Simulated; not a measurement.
Checking a run of the unnamed code on Zn (P1, 4 atoms in the cell). The aim is a self-consistent single point with DFT, PBE, plane waves, PAW files.

Cell that was meant: a = 2.7898 Å, b = 2.7898 Å, c = 8.9763 Å, α = 90.00°, β = 90.00°, γ = 120.00°.

Part of the input:

Input for the unnamed code:
```yaml
  xc: pbe
  pseudopotentials: { paw: { folder: ./paw }, kind: paw }
scf:
  occupations: { method: gaussian, width: 1.36 }
output:
  forces: true
  eigenvalues: true
```

Output, abridged:

```
WARN basis.ecutwfc = 420 eV, the default
   [... lines left out ...]
Bands: 33, of which v1, the nominal top of the filled ones, is band 24 counted from 1 (23 counted from 0)
Symmetry: 1 space group operations
Space group: P1 (ITA 1), of the structure as read, at distance tolerance 3.9e-5 Å
k-points: 292 of 576 (time reversal used)
Initial density: superposition of atomic densities (chi_scale 0.1, normalization cell)
Initial wavefunctions: pseudopotential atomic-orbital guess
Eigensolver: davidson
Functional: x = pbe(κ = 0.804, μ = 0.2195149727645171), c = pbe(β = 0.06672455060314922)
SCF iter   1: F=—  HF=-13276.960047 eV  |F-HF|=—  |Δ(HF+E_count)|=         —  Δρ=5.41e-2  dr2=1.45e0  ethr=3.10e-3  ⟨swp⟩=7.8  Hψ=48506  notcnv=0
all-band conjugate gradients solve this SCF's bands
preconditioner: auto → Kerker (q_TF=auto, 2.625 Å⁻¹)
SCF iter   2: F=—  HF=-13276.616257 eV  |F-HF|=—  |Δ(HF+E_count)|=   3.44e-1  Δρ=2.17e-2  dr2=1.52e-1  ethr=3.03e-3  ⟨swp⟩=2.0  Hψ=18043  notcnv=0
   [... lines left out ...]
SCF iter   7: F=—  HF=-13276.551309 eV  |F-HF|=—  |Δ(HF+E_count)|=   5.18e-5  Δρ=1.22e-4  dr2=5.96e-6  ethr=2.65e-7  ⟨swp⟩=2.0  Hψ=15486  notcnv=0
SCF iter   8: F=—  HF=-13276.551311 eV  |F-HF|=—  |Δ(HF+E_count)|=   2.16e-6  Δρ=2.25e-5  dr2=2.34e-7  ethr=1.24e-8  ⟨swp⟩=2.3  Hψ=16596  notcnv=0
SCF iter   9: F=-13276.551311 eV  HF=-13276.551311 eV  |F-HF|=1.69e-8  |Δ(HF+E_count)|=   9.80e-8  Δρ=6.62e-6  dr2=1.79e-8  ethr=2.08e-10  ⟨swp⟩=7.1  Hψ=42148  notcnv=0
SCF 1 converged in 9 iterations: F = -13276.551311 eV  dr2 = 1.79e-8
Free energy (F): -13276.551311 eV
Internal energy: -13275.457567 eV  (E = F + TS)
E sigma→0 (E₀):  -13276.004439 eV
Entropy (-TS):   -1.093744 eV (-273.436 meV/atom)
Fermi energy:    11.079289 eV
--- Forces (eV/Å), atoms counted from 1 ---
  atom   1  Zn    -0.01038452    -0.02570251    -0.05647239
  atom   2  Zn    -0.07312199    -0.05839350    -0.35298074
  atom   3  Zn     0.00587195    -0.01167122     0.30620090
  atom   4  Zn     0.07763451     0.09576806     0.10324824
--- Stress (GPa, compression-positive) ---
        0.756295      -0.033661       0.162134
       -0.033661       1.285062       0.051752
        0.162134       0.051752       1.942321
  P = ⅓ Tr σ = 1.3279 GPa (13.279 kbar)
  The stress holds the Pulay correction. Without it, at fixed plane waves, as pw.x and ABINIT print it: P = 1.1964 GPa
```

**Question.** Can these results be used? Check the input.

**Answer.** The run is not sound. The fault is a smearing width that is far too large. A width of many tenths of an electronvolt moves electrons far across the Fermi level or the gap, and the free energy and its derivatives carry a large smearing term. To fix it, use a width small against the gap or band features. The run converged in 9 iterations without an error; against the sound input the free energy goes down by 138 meV/atom, the pressure goes from -0.27 to 1.33 GPa and the largest force moves little (0.359 to 0.365 eV/Å).

An input that runs soundly differs in these lines (not the only fix; some lines may just follow from the change or write a value another way):
```diff
-  occupations: { method: gaussian, width: 1.36 }
+  occupations: { method: gaussian, width: 0.05 }
```

With that input, the run converged in 10 iterations: free energy E − TS (on the zero of these files) -13275.9989 eV; Fermi level (on the code's own zero) 11.01 eV; pressure -0.27 GPa; largest force (vector length) 0.359 eV/Å (DFT, PBE, plane waves, PAW files).

On the sound input: the starting cell was generated: these elements placed on a structure prototype, without a prior relaxation; it need not be a known phase or ordering of this composition. Its atoms were displaced at random from the sites of space group no. 194. The unnamed code's pressure includes its estimate of the finite-basis (Pulay) stress.
